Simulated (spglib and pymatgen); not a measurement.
Total pair distribution g(r) of the ideal crystal, all pairs weighted alike, broadened by a Gaussian of σ = 0.08 Å:

(r (Å), g(r)): (2.1, 0.00); (2.2, 0.03); (2.3, 0.53); (2.4, 1.97); (2.5, 2.04); (2.6, 1.00); (2.7, 0.49); (2.8, 1.69); (2.9, 3.61); (3.0, 3.59); (3.1, 2.14); (3.2, 0.77); (3.3, 0.22); (3.4, 0.60); (3.5, 0.97); (3.6, 0.86); (3.7, 0.29); (3.8, 0.03); (3.9, 0.03); (4.0, 0.37); (4.1, 1.52); (4.2, 2.15); (4.3, 0.93); (4.4, 0.13); (4.5, 0.18); (4.6, 0.46); (4.7, 0.65); (4.8, 1.06); (4.9, 1.18); (5.0, 1.12); (5.1, 1.95); (5.2, 2.07); (5.3, 1.98); (5.4, 1.75); (5.5, 0.91); (5.6, 0.22); (5.7, 0.14); (5.8, 0.77); (5.9, 1.21); (6.0, 0.76)

Q: To which candidate does the pair distribution belong?
(A) Lu(CoGe)6, P6/mmm (No. 191), a = b = 5.0591 Å, c = 7.8458 Å, α = β = 90.00°, γ = 120.00°
(B) LuCoGe, Pnma (No. 62), a = 6.7314 Å, b = 4.1810 Å, c = 7.1767 Å, α = β = γ = 90.00°
(C) Lu(MnGe)2, I4/mmm (No. 139), a = b = 4.0160 Å, c = 10.8509 Å, α = β = γ = 90.00°
(D) LuTiGe, P4/nmm, origin choice 1 (No. 129), a = b = 3.9850 Å, c = 7.5182 Å, α = β = γ = 90.00°

A: B, LuCoGe, Pnma (No. 62), a = 6.7314 Å, b = 4.1810 Å, c = 7.1767 Å, α = β = γ = 90.00°

Other candidates: Lu(CoGe)6, DFT-relaxed, Materials Project mp-1104467; Lu(MnGe)2, DFT-relaxed, Materials Project mp-13405; LuTiGe, DFT-relaxed, Materials Project mp-19959.

The structure is the DFT-relaxed one (GGA, GGA+U or r2SCAN) of Materials Project entry mp-1103331. Worked out with spglib and pymatgen to 0.01 Å.
